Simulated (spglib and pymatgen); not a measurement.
# Nd3Si3Ni in Imm2

Space group Imm2 (No. 44); a = 4.0293 Å, b = 4.3299 Å, c = 18.0058 Å, α = β = γ = 90.00°

```tsv
atom	site	symmetry	x	y	z
Nd	2b	mm2	0.5000	0.0000	0.1853
Nd	2b	mm2	0.0000	0.5000	0.3179
Nd	2a	mm2	0.0000	0.0000	0.9993
Si	2b	mm2	0.5000	0.0000	0.3641
Si	2b	mm2	0.0000	0.5000	0.1408
Si	2a	mm2	0.0000	0.0000	0.5594
Ni	2a	mm2	0.0000	0.0000	0.4332
```

**Question.** Describe the stacking of atomic layers parallel to (010) and the surface mesh of an ideal cut.

**Answer.** Surface mesh 4.029 Å × 18.006 Å, angle 90.0°, area 72.55 Å². The stacking repeats (up to a lateral shift) every 2.165 Å. Layers (atoms within 0.1 Å grouped), per mesh:

```tsv
layer	height (Å)	atoms	gap to next (Å)
1	0.00	Nd3 Ni Si3	2.16
```

Structure: Materials Project mp-1220236, relaxed with DFT. By spglib and pymatgen, symprec 0.01 Å.
